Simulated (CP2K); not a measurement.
CP2K 2026.2, DFT, PBE, Gaussian and plane waves, DZVP-MOLOPT bases, GTH-PBE potentials: TlSbS2 (from the phase in space group 2, mp-676540) (S4Sb2Tl2), 8 atoms. Basis and mesh were picked for this test and aren't claimed converged.

```json
{
 "cell": "6.35, 6.48, 7.03 Å; 66, 69.2, 88.8°",
 "task": "scf",
 "basis": "S=DZVP-MOLOPT-SR-GTH-q6 Sb=DZVP-MOLOPT-SR-GTH-q5 Tl=DZVP-MOLOPT-SR-GTH-q13",
 "GLOBAL/RUN_TYPE": "ENERGY_FORCE",
 "GLOBAL/PRINT_LEVEL": "LOW",
 "QS/METHOD": "GPW",
 "QS/EPS_DEFAULT": "1e-12",
 "MGRID/CUTOFF": "400 Ry",
 "MGRID/REL_CUTOFF": "50 Ry",
 "SCF/SCF_GUESS": "ATOMIC",
 "SCF/EPS_SCF": "1e-06",
 "SCF/MAX_SCF": "150",
 "SCF/DIAGONALIZATION/ALGORITHM": "STANDARD",
 "SCF/ADDED_MOS": "7",
 "SCF/SMEAR/METHOD": "FERMI_DIRAC",
 "SCF/SMEAR/ELECTRONIC_TEMPERATURE": "[K] 300",
 "KPOINTS/SCHEME": "MONKHORST-PACK 4 4 4",
 "KPOINTS/GAMMA_CENTERED": "T",
 "GLOBAL/PREFERRED_DIAG_LIBRARY": "ELPA (default)",
 "MGRID/NGRIDS": "4 (default)",
 "basis_functions": "128"
}
```

Settings of this run: SCF/MIXING/METHOD = KERKER_MIXING, SCF/MIXING/ALPHA = 0.4, SCF/MIXING/NBUFFER = 8, SCF/MIXING/BETA = 0.5, SCF/MIXING/NMIXING = 2; 2 ranks.

```
step        method  convergence  change of energy (Ha)
----  ------------  -----------  ---------------------
1      NoMix/Diag.   0.53186788              -1.52E+02
2     Kerker/Diag.   0.14345940               8.84E-01
3     Kerker/Diag.   0.01881999              -9.92E-01
4     Kerker/Diag.   0.00449324              -6.02E-02
5     Kerker/Diag.   0.00248938               3.19E-02
6     Kerker/Diag.   0.00146957               2.72E-02
7     Kerker/Diag.   0.00090649               1.79E-02
8     Kerker/Diag.   0.00056572               1.13E-02
9     Kerker/Diag.   0.00035550               7.11E-03
10    Kerker/Diag.   0.00022443               4.44E-03
11    Kerker/Diag.   0.00014215               2.76E-03
12    Kerker/Diag.   0.00009027               1.71E-03
13    Kerker/Diag.   0.00005744               1.05E-03
14    Kerker/Diag.   0.00003661               6.47E-04
15    Kerker/Diag.   0.00002337               3.96E-04
16    Kerker/Diag.   0.00001493               2.41E-04
17    Kerker/Diag.   0.00000955               1.46E-04
18    Kerker/Diag.   0.00000612               8.76E-05
19    Kerker/Diag.   0.00000392               5.23E-05
20    Kerker/Diag.   0.00000251               3.09E-05
21    Kerker/Diag.   0.00000161               1.80E-05
22    Kerker/Diag.   0.00000104               1.04E-05
23    Kerker/Diag.   0.00000074               5.83E-06
```

It converged after 23 SCF steps.

Question: Which change of one setting makes this cycle converge in far fewer steps?

Answer: One answer among several that fit: SCF/MIXING/METHOD = BROYDEN_MIXING (12 SCF steps), all else kept. The other changes of this size gave: SCF/MIXING/METHOD = MULTISECANT_MIXING (not converged). The first change moves the result by: energy under 0.001 meV/atom, forces (largest component) 0.016 meV/Å. Counts are of single runs.
